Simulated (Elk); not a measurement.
Input and output of a self-consistent single point for PtS₂ (P-3m1, 3 atoms in the cell) (Elk).

Computed with PBE, all-electron FP-LAPW, Elk's shipped species files, APW+lo basis with extra local orbitals (Elk).

```xyz
3
Lattice="3.5370 0.0000 0.0000 -1.7685 3.0632 0.0000 0.0000 0.0000 5.5786" Properties=species:S:1:pos:R:3 pbc="T T T"
Pt     0.0000     0.0000     0.0000
S      1.7685     1.0211     4.3494
S      0.0000     2.0421     1.2292
```

Reference input (self-consistent single point, DFT, PBE, all-electron FP-LAPW, Elk's shipped species files, APW+lo basis with extra local orbitals): xctype = 20; rgkmax = 8; swidth = 0.00183747 Ha; ngridk = 5 5 3; gmaxvr = 16 1/bohr; nxlo = 2; lorbcnd = true; rmtscf = 0.84; lmaxi = 2; maxscl = 100. This run's input differs from it in these lines:

```diff
@@ -46,3 +46,3 @@
 ngridk
-  5 5 3
+  4 4 3
```

Output (repeated stretches shortened):

```
│ Self-consistent loop started │
│ Loop number : 1 │
 total energy                :     -19213.0478878
│ Loop number : 2 │
 total energy                :     -19214.9152128
RMS change in Kohn-Sham potential (target) :   0.4615394878     (  0.1000000000E-05)
Absolute change in total energy (target)   :    1.867325051     (  0.1000000000E-03)
│ Loop number : 3 │
 total energy                :     -19215.2235752
RMS change in Kohn-Sham potential (target) :   0.4521644080     (  0.1000000000E-05)
Absolute change in total energy (target)   :   0.7751936539     (  0.1000000000E-03)
│ Loop number : 4 │
   [... lines left out ...]
Absolute change in total energy (target)   :   0.1896525235E-02 (  0.1000000000E-03)
│ Loop number : 13 │
 total energy                :     -19245.3684828
RMS change in Kohn-Sham potential (target) :   0.1365789386E-05 (  0.1000000000E-05)
Absolute change in total energy (target)   :   0.3080037932E-03 (  0.1000000000E-03)
│ Loop number : 14 │
 total energy                :     -19245.3683305
RMS change in Kohn-Sham potential (target) :   0.2593313981E-06 (  0.1000000000E-05)
Absolute change in total energy (target)   :   0.7531231313E-04 (  0.1000000000E-03)
Convergence targets achieved

│ Loop number : 15 │

Energies :
 Fermi                       :     0.249560093817
 total energy                :     -19245.3683345

Density of states at Fermi energy :   0.1442432799E-02
 (states/Hartree/unit cell)

Estimated indirect band gap :   0.4483456166E-01
 from k-point      8 to k-point      8
Estimated direct band gap   :   0.4483456166E-01
 at k-point      8

Charges :
 core                        :    68.00000000
 valence                     :    42.00000000
 interstitial                :    7.296633628
 muffin-tins (core leakage)
  species :    1 (Pt)
   atom    1                 :    76.03600030     (  0.1611994045E-02)
  species :    2 (S)
   atom    1                 :    13.33368304     (  0.7141361074E-03)
   atom    2                 :    13.33368304     (  0.7141361074E-03)
 total in muffin-tins        :    102.7033664
 total calculated charge     :    109.9834755
 total charge                :    110.0000000
 error                       :   0.1652452455E-01

│ Self-consistent loop stopped │
```

The run converged in 15 iterations. The count includes the last loop, which Elk runs after its targets are met. Against the reference run the free energy rises by 2.6 meV/atom and the gap on the mesh goes from 1.390 to 1.220 eV.

The starting cell comes from a database of computed structures (which also holds hypothetical and non-ambient phases and stackings), without a prior relaxation at this level. Its lattice was rescaled by a random factor within 2.5 % of one. Spin-orbit coupling is off. Values depend on the basis (sphere radii, cutoffs, local orbitals), which need not be converged.
